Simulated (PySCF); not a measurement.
Gas-phase reaction: 5 Si2H6 + 2 Si ⇌ 6 Si2H5

Method: PySCF energies plus ideal-gas RRHO corrections (1 bar). † marks an energy on the PBE0/def2-TZVP geometry and frequencies. MP2 and CCSD(T) freeze the core. Open shells (unrestricted): Si (multiplicity 3), Si2H5 (multiplicity 2); the rest are closed-shell singlets. Spin-orbit splitting is ignored; it lowers the true energy and changes the entropy of Si. B3LYP is the form with VWN-RPA correlation. Si2H5: computed as isolated molecules; such fragments, hydroxides, amides, oligomers or adducts are transient or little studied in the gas. MP2 isn't extrapolated to the basis-set limit. CCSD(T) isn't extrapolated to the basis-set limit.

```tsv
level	ΔH°(298 K), kJ
B3LYP/def2-TZVP†	___
CCSD(T)/def2-SVP†	122
M06-2X/def2-TZVP†	42
MP2/def2-SVP†	103
MP2/def2-TZVPP†	94
PBE0/def2-SVP†	___
r2SCAN/def2-TZVP†	-18
LDA/def2-TZVP†	___
ωB97M-V/def2-TZVP†	___
```

Question: Complete the blanks.

Answer: 
- B3LYP/def2-TZVP†, ΔH°(298 K), kJ: 71
- PBE0/def2-SVP†, ΔH°(298 K), kJ: 27
- LDA/def2-TZVP†, ΔH°(298 K), kJ: 1
- ωB97M-V/def2-TZVP†, ΔH°(298 K), kJ: 101
